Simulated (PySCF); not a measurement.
Gas-phase reaction: 2 vinylsilane + 2 ethylsilane ⇌ 4 CH3SiH2 + C4H8 (isobutene)

Energies from PySCF, thermal terms from the rigid-rotor harmonic-oscillator model, ideal gas at 1 bar. † marks an energy on the PBE0/def2-TZVP geometry and frequencies; other levels use their own. 6-31G* has spherical d functions here. Open shells (unrestricted): CH3SiH2 (multiplicity 2); the rest are closed-shell singlets. B3LYP is the form with VWN-RPA correlation. CH3SiH2: computed as isolated molecules; such fragments, hydroxides, amides, oligomers or adducts are transient or little studied in the gas.

```csv
level,"ΔH°(298 K), kJ"
B3LYP/6-31G*,394
B3LYP/def2-TZVP†,404
BLYP/def2-TZVP†,396
HF/def2-TZVP†,305
PBE/def2-SVP,?
PBE0/def2-QZVP†,372
PBE0/def2-SVP†,?
PBE0/def2-TZVP,?
LDA/def2-TZVP†,?
ωB97X-V/def2-TZVP†,446
```

Some entries are withheld; supply them.


- PBE/def2-SVP, ΔH°(298 K), kJ: 378
- PBE0/def2-SVP†, ΔH°(298 K), kJ: 374
- PBE0/def2-TZVP, ΔH°(298 K), kJ: 374
- LDA/def2-TZVP†, ΔH°(298 K), kJ: 426
